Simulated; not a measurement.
Pair distribution function (total) of Al (fcc), cell Al108, with the crystal as the starting point [in the run: it stayed crystalline; mean temperature 700 K (target 700 K); density 2.55 g/cm³, volume +6 % from the start crystal's; mean pressure -0.5 GPa against a target of 0; one k-point, which a denser mesh shifts by 0.1 GPa in pressure and 0.04 eV/Å in forces], from MD at 700 K. These are PBE (plane waves, PAW) values and carry that method's errors. Volume per atom 17.58 Å³, mean pressure -0.5 GPa.

```
r (Å) | g(r)
     1.86 |  0.00
     1.90 |  0.00
     1.94 |  0.00
     1.98 |  0.00
     2.02 |  0.00
     2.06 |  0.00
     2.10 |  0.00
     2.14 |  0.00
     2.18 |  0.00
     2.22 |  0.00
     2.26 |  0.00
     2.30 |  0.00
     2.34 |  0.00
     2.38 |  0.01
     2.42 |  0.04
     2.46 | # 0.08
     2.50 | ## 0.21
     2.54 | ### 0.47
     2.58 | ###### 0.87
     2.62 | ########## 1.40
     2.66 | ############## 1.97
     2.70 | #################### 2.75
     2.74 | ######################## 3.30
     2.78 | ########################### 3.76
     2.82 | ############################## 4.12
     2.86 | ############################## 4.15
     2.90 | ############################## 4.09
     2.94 | ########################### 3.79
     2.98 | ########################## 3.60
     3.02 | ###################### 3.09
     3.06 | ################### 2.59
     3.10 | ############### 2.13
     3.14 | ############ 1.72
     3.18 | ########## 1.37
     3.22 | ######## 1.04
     3.26 | ###### 0.82
     3.30 | #### 0.58
     3.34 | ### 0.43
     3.38 | ## 0.33
     3.42 | ## 0.23
     3.46 | # 0.17
     3.50 | # 0.12
     3.54 | # 0.10
     3.58 | # 0.11
     3.62 | # 0.12
     3.66 | # 0.14
     3.70 | # 0.18
     3.74 | ## 0.23
     3.78 | ## 0.29
     3.82 | ### 0.35
     3.86 | ### 0.47
     3.90 | #### 0.53
     3.94 | #### 0.62
     3.98 | ##### 0.70
     4.02 | ###### 0.79
     4.06 | ###### 0.84
     4.10 | ###### 0.85
     4.14 | ###### 0.86
     4.18 | ###### 0.82
     4.22 | ###### 0.80
     4.26 | ##### 0.72
     4.30 | ##### 0.64
     4.34 | #### 0.56
     4.38 | ### 0.47
     4.42 | ### 0.40
     4.46 | ### 0.36
     4.50 | ## 0.34
     4.54 | ## 0.34
     4.58 | ### 0.40
     4.62 | #### 0.49
     4.66 | ##### 0.63
     4.70 | ###### 0.79
     4.74 | ####### 1.01
     4.78 | ######### 1.22
     4.82 | ########## 1.45
     4.86 | ############ 1.72
     4.90 | ############## 1.91
     4.94 | ############### 2.11
     4.98 | ################ 2.18
     5.02 | ################ 2.24
     5.06 | ################ 2.26
     5.10 | ################ 2.17
     5.14 | ############### 2.04
     5.18 | ############## 1.88
     5.22 | ############ 1.68
     5.26 | ########## 1.45
     5.30 | ######### 1.27
     5.34 | ######## 1.08
     5.38 | ####### 0.91
     5.42 | ###### 0.78
```

**Question.** Read off where the first shell ends and the number of neighbours in it.

**Answer.** first minimum near 3.6 Å (g down to about 0.10); 12.0 neighbours in the shell, from n = 4πρ∫r²g(r)dr.
